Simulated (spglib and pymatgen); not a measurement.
This cell was written in a non-standard basis with a shifted origin.

```xyz
16
Lattice="-7.8632 19.6825 0.0000 0.0000 -9.8413 2.8751 7.8632 0.0000 0.0000" Properties=species:S:1:pos:R:3 pbc="T T T"
Cu     1.5930     8.2930     1.6744
Cu    -2.3386    12.3968     1.6744
Cu     3.5588     0.5037     1.7601
Cu    -0.3728     0.5037     1.7601
Rb    -2.3386    16.5677     0.2811
Rb     1.5930     4.1221     0.2811
Se     1.5930     0.4438     0.2663
Se    -4.3262    12.4067     0.2202
Se     5.5246     4.5453     0.2460
Se    -0.3510    12.4067     0.2202
Se     5.5246     0.5635     0.2663
Se    -6.2702    16.1446     0.2460
Se    -0.3946     8.2832     0.2202
Se     3.5806     8.2832     0.2202
Ta     1.5930    -1.5833     1.6775
Ta    -2.3386     2.5906     1.6775
```

Task: Reduce this cell to its standard setting and name the space group.

Result: Orthorhombic, point group mm2, Pearson symbol oS32; the primitive cell holds 16 atoms. Sites, in one of the equivalent choices of origin:

Space group Ama2 (No. 40); a = 7.863 Å, b = 19.683 Å, c = 5.750 Å, α = β = γ = 90.00°

| atom | site | symmetry | x | y | z |
|---|---|---|---|---|---|
| Rb | 4b | m.. | 0.7500 | 0.1838 | 0.3018 |
| Ta | 4b | m.. | 0.2500 | 0.1060 | 0.5446 |
| Cu | 4a | ..2 | 0.0000 | 0.0000 | 0.5590 |
| Cu | 4b | m.. | 0.2500 | 0.1042 | 0.0441 |
| Se | 4b | m.. | 0.2500 | 0.2053 | 0.2957 |
| Se | 4b | m.. | 0.2500 | 0.0030 | 0.2992 |
| Se | 8c | 1 | 0.0028 | 0.3953 | 0.2912 |

The structure is the DFT-relaxed one (GGA, GGA+U or r2SCAN) of Materials Project entry mp-11925. (spglib and pymatgen; tolerance 0.01 Å.)
